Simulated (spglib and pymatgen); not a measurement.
Simulated powder pattern, Cu Kα, λ = 1.54184 Å (kinematic, ideal powder, no thermal factors, no anomalous dispersion; the 14 strongest lines at most, above 1 %, up to 2θ = 90°):

| 2θ (°) | I/Imax (%) |
|---|---|
| 23.97 | 28 |
| 31.23 | 100 |
| 36.87 | 87 |
| 40.77 | 28 |
| 49.07 | 28 |
| 56.13 | 11 |
| 60.85 | 18 |
| 62.93 | 27 |
| 63.61 | 12 |
| 66.43 | 15 |
| 69.07 | 12 |
| 78.47 | 9.8 |
| 86.85 | 11 |
| 87.45 | 11 |

Pick the candidate that matches the pattern.
(A) PrAgPb, P6₃mc (No. 186), a = b = 4.8754 Å, c = 7.7972 Å, α = β = 90.00°, γ = 120.00°
(B) PrPdPb, P-62m (No. 189), a = b = 7.8336 Å, c = 4.1438 Å, α = β = 90.00°, γ = 120.00°
(C) PrPbAu, P6₃/mmc (No. 194), a = b = 4.9074 Å, c = 7.7938 Å, α = β = 90.00°, γ = 120.00°
(D) PrSi2Ag, Cmcm (No. 63), a = 4.2825 Å, b = 17.4794 Å, c = 4.2575 Å, α = β = γ = 90.00°

A, PrAgPb, P6₃mc (No. 186), a = b = 4.8754 Å, c = 7.7972 Å, α = β = 90.00°, γ = 120.00°

Other candidates: PrSi2Ag, DFT-relaxed, Materials Project mp-1025554; PrPbAu, DFT-relaxed, Materials Project mp-1018896; PrPdPb, DFT-relaxed, Materials Project mp-1095120.

The structure is the DFT-relaxed one (GGA, GGA+U or r2SCAN) of Materials Project entry mp-19712. Analysis: spglib and pymatgen, 0.01 Å.
